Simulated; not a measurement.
Some atoms of an NVE trajectory of Be, cell Be180, brought to this temperature after a much hotter stage [in the run: it was liquid; mean temperature 1716 K (target 1680 K); density 1.59 g/cm³, volume +16 % from the start crystal's; mean pressure 0.5 GPa against a target of 0]; time step 1.5 fs, velocity Verlet. The numbers are results of PBE (plane waves, PAW), not measurements. On the run's last frame a denser k-mesh moved the forces by 0.035 eV/Å rms, the static pressure by 0.00 GPa and the free energy by 1 meV/atom, which is about how far such values are converged.

| atom | mass (u) | x y z (Å) | v (Å/fs) | F (eV/Å) |
|---|---|---|---|---|
| Be5 | 9.012 | 1.28161 -0.04231 3.67504 | 0.014288 0.000481 -0.003727 | 0.8929 -1.4099 -0.3609 |
| Be10 | 9.012 | 3.05103 2.84010 10.50299 | -0.021408 -0.007579 -0.001320 | 0.7808 -1.0614 -0.5769 |
| Be13 | 9.012 | -0.19279 5.02066 4.65374 | 0.002658 0.002973 0.007898 | 0.1487 1.6604 -1.0085 |
| Be14 | 9.012 | -0.59642 6.07951 -3.02982 | 0.001602 0.008634 -0.039081 | -1.2125 1.0777 0.7242 |
| Be55 | 9.012 | 5.49325 7.44341 5.16671 | -0.000523 0.023303 0.002466 | -0.5544 -1.2373 -0.3270 |
| Be118 | 9.012 | 8.35286 0.60936 9.30071 | -0.012362 -0.000824 0.008979 | -0.0877 0.1373 1.5170 |
| Be132 | 9.012 | 6.50084 7.04968 8.88397 | -0.009450 0.012001 -0.034256 | 0.1822 0.2617 0.1175 |
| Be176 | 9.012 | 7.62322 12.60368 7.42290 | -0.002767 -0.015740 0.010579 | -0.6122 -0.8642 -0.1886 |

Problem. Give their positions one step later.

Solution. x' = x + vΔt + FΔt²/(2m), with 1 eV/(Å·u) = 0.0096485 Å/fs².
| atom | x' y' z' (Å) |
|---|---|
| Be5 | 1.30412 -0.04329 3.66901 |
| Be10 | 3.01985 2.82745 10.50031 |
| Be13 | -0.18862 5.02711 4.66437 |
| Be14 | -0.59548 6.09376 -3.08757 |
| Be55 | 5.49180 7.47688 5.17001 |
| Be118 | 8.33421 0.60829 9.31600 |
| Be132 | 6.48688 7.06800 8.83273 |
| Be176 | 7.61833 12.57903 7.43855 |
